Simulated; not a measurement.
Potential energy curve for Ga2, triplet.

CASSCF(6,8)/cc-pVTZ.

The active space was taken from AVAS on the full valence shells. The lowest solution found at each distance is kept, so the active orbitals can change their character along the curve. Natural occupation numbers of the active orbitals:

| R / Å | occupations |
|---|---|
| 2.55 | 1.96 1.90 1.00 0.99 0.05 0.04 0.04 0.03 |
| 2.65 | 1.96 1.90 1.00 0.98 0.04 0.04 0.04 0.03 |
| 2.76 | 1.96 1.90 1.00 0.98 0.04 0.04 0.04 0.03 |
| 2.93 | 1.95 1.91 0.99 0.98 0.05 0.04 0.04 0.04 |
| 3.07 | 1.95 1.91 0.99 0.98 0.05 0.04 0.04 0.04 |
| 3.33 | 1.95 1.92 0.97 0.96 0.06 0.06 0.04 0.04 |
| 3.55 | 1.94 1.92 0.95 0.95 0.08 0.08 0.04 0.04 |
| 3.93 | 1.94 1.93 0.90 0.90 0.13 0.12 0.04 0.04 |
| 4.32 | 1.94 1.93 0.84 0.84 0.19 0.19 0.04 0.04 |

The scan ran from 1.76 to 8.28 Å; beyond the distances shown full CI changes its symmetry label.
